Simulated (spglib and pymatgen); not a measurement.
Space group P2/c (No. 13); a = 7.6504 Å, b = 5.3608 Å, c = 11.4024 Å, α = γ = 90.00°, β = 104.40°

```tsv
atom	site	symmetry	x	y	z
Tb	2e	2	0.0000	0.7375	0.2500
Tb	4g	1	0.2024	0.1881	0.0773
Tb	2f	2	0.5000	0.6827	0.2500
W	4g	1	0.2784	0.2535	0.3865
O	4g	1	0.0632	0.0389	0.3962
O	4g	1	0.1484	0.5219	0.4300
O	4g	1	0.2148	0.4622	0.2291
O	4g	1	0.2898	0.0134	0.7720
O	4g	1	0.3656	0.1524	0.5475
O	4g	1	0.4908	0.3589	0.1123
```

Primitive lattice vectors (Å):
```
 7.6504   0.0000   0.0000
 0.0000   5.3608   0.0000
-2.8364   0.0000  11.0440
```

Give the reciprocal lattice vectors (with 2π) and the volume of the Brillouin zone.

rows in 1/Å:
```
0.8213  0.0000  0.2109
0.0000  1.1721  0.0000
0.0000  0.0000  0.5689
```

Zone volume 0.5476 Å⁻³.

How many irreducible k-points remain of a Γ-centred 6×8×4 mesh, with time reversal?

70 of 192.

The structure is the DFT-relaxed one (GGA, GGA+U or r2SCAN) of Materials Project entry mp-771017. By spglib and pymatgen, symprec 0.01 Å.
